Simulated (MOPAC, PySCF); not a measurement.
C6H6O2, SMILES `c1c(O)ccc(c1)O` (H–O–C–C torsion 0°, C–C–O–H torsion -180°), neutral singlet in the gas phase. 

Cartesian coordinates (Å):
SMILES: Oc1ccc(O)cc1
```xyz
14

O      2.6388     0.7877     0.3021
C      1.3489     0.3742     0.1499
C      1.0014    -0.9625    -0.0879
C     -0.3349    -1.3350    -0.2367
C     -1.3489    -0.3742    -0.1499
O     -2.6388    -0.7877    -0.3021
C     -1.0014     0.9625     0.0879
C      0.3349     1.3350     0.2367
H      3.2281     0.0274     0.2192
H      1.7853    -1.7232    -0.1579
H     -0.6093    -2.3751    -0.4220
H     -3.2281    -0.0274    -0.2192
H     -1.7853     1.7232     0.1579
H      0.6093     2.3751     0.4220
```
Charge 0, spin multiplicity 1.

All levels are single points at this geometry (B3LYP-D3(BJ)/def2-SVP); Pople sets use spherical d functions. Orbital energies aren't observables, and empty levels follow the basis.

```
level                           HOMO (eV)  LUMO (eV)  gap (eV)  dipole (D)  vertical IE, Delta-SCF (eV)
------------------------------  ---------  ---------  --------  ----------  ---------------------------
B3LYP-D3(BJ)/def2-SVP in PySCF      -5.57      -0.34      5.23        0.00                         7.74
PBE-D3(BJ)/def2-SVP in PySCF        -4.68      -1.02      3.66        0.00                         7.57
B3LYP/3-21G in PySCF                -5.28       0.03      5.31        0.00                            –
B3LYP/6-311+G** in PySCF            -5.83      -0.69      5.14        0.00                            –
B3LYP/6-31G* in PySCF               -5.37      -0.04      5.33        0.00                         7.56
BP86/6-31G* in PySCF                -4.58      -0.83      3.75        0.00                            –
M06-2X/6-31G* in PySCF              -6.79       0.88      7.67        0.00                            –
PBE/6-31G* in PySCF                 -4.48      -0.73      3.75        0.00                         7.38
SVWN5/6-31G* in PySCF               -4.63      -0.92      3.71        0.00                         7.58
HF/3-21G in PySCF                   -8.02       3.60     11.62        0.00                            –
HF/STO-3G in PySCF                  -5.95       7.05     13.00        0.00                            –
PM6 in MOPAC                        -8.68      -0.16      8.52        0.00                            –
PM7 in MOPAC                        -8.84      -0.21      8.63        0.00                            –
```
